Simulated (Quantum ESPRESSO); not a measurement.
Field gradients of Mg3ZnO4 from PBE PAW (JTH datasets; density from pw.x of a modified build of Quantum ESPRESSO, gradients reconstructed from it by a script), 22.5 Ha, k-mesh 5×5×5 through Γ:

```xyz
8
Lattice="4.2373 0.0000 0.0000 0.0000 4.2373 0.0000 0.0000 0.0000 4.3657" Properties=species:S:1:pos:R:3 pbc="T T T"
Mg     0.0000     2.1186     2.1828
Mg     2.1186     0.0000     2.1828
Mg     2.1186     2.1186     0.0000
Zn     0.0000     0.0000     0.0000
O      2.1186     0.0000     0.0000
O      0.0000     2.1186     0.0000
O      0.0000     0.0000     2.1828
O      2.1186     2.1186     2.1828
```
The cell was made here from a computed Materials Project entry: strained by +2 % along the cube axis and by -1 % across it, atoms relaxed (PBE without dispersion, pw.x of Quantum ESPRESSO, symmetry kept). The parent is Mg3ZnO4 in Pm-3m; whether this form has been observed was not checked. Stability against distortions was not tested.

Vzz is the sum of three terms, each taken along its main axis: the smooth valence density, the ions (nucleus and frozen core) with the augmentation charges of all other spheres, and the all-electron minus smooth density in the atom's own sphere. The split hangs on the datasets.  Cores are frozen. Against all-electron runs on small test molecules, this scheme's |Vzz| missed by +4 % on Zn, −2 to +6 % on O. Mg had no test against all-electron runs.

```json
[
 {"site": "Mg1 (atoms 1, 2)", "smooth valence density": "0.027", "ions and other spheres": "-0.022", "own sphere": "___", "Vzz (a.u.)": "___"},
 {"site": "Mg2 (atom 3)", "smooth valence density": "0.050", "ions and other spheres": "-0.046", "own sphere": "___", "Vzz (a.u.)": "___"},
 {"site": "Zn (atom 4)", "smooth valence density": "0.029", "ions and other spheres": "-0.031", "own sphere": "___", "Vzz (a.u.)": "___"},
 {"site": "O1 (atoms 5, 6)", "smooth valence density": "0.041", "ions and other spheres": "0.064", "own sphere": "___", "Vzz (a.u.)": "___"},
 {"site": "O2 (atom 7)", "smooth valence density": "0.069", "ions and other spheres": "0.027", "own sphere": "___", "Vzz (a.u.)": "___"},
 {"site": "O3 (atom 8)", "smooth valence density": "0.029", "ions and other spheres": "-0.021", "own sphere": "___", "Vzz (a.u.)": "___"}
]
```

Some entries are withheld; supply them.


- Mg1 (atoms 1, 2), own sphere: 0.079
- Mg1 (atoms 1, 2), Vzz (a.u.): 0.083
- Mg2 (atom 3), own sphere: 0.061
- Mg2 (atom 3), Vzz (a.u.): 0.065
- Zn (atom 4), own sphere: 0.182
- Zn (atom 4), Vzz (a.u.): 0.180
- O1 (atoms 5, 6), own sphere: 0.316
- O1 (atoms 5, 6), Vzz (a.u.): 0.420
- O2 (atom 7), own sphere: 0.295
- O2 (atom 7), Vzz (a.u.): 0.390
- O3 (atom 8), own sphere: 0.034
- O3 (atom 8), Vzz (a.u.): 0.043
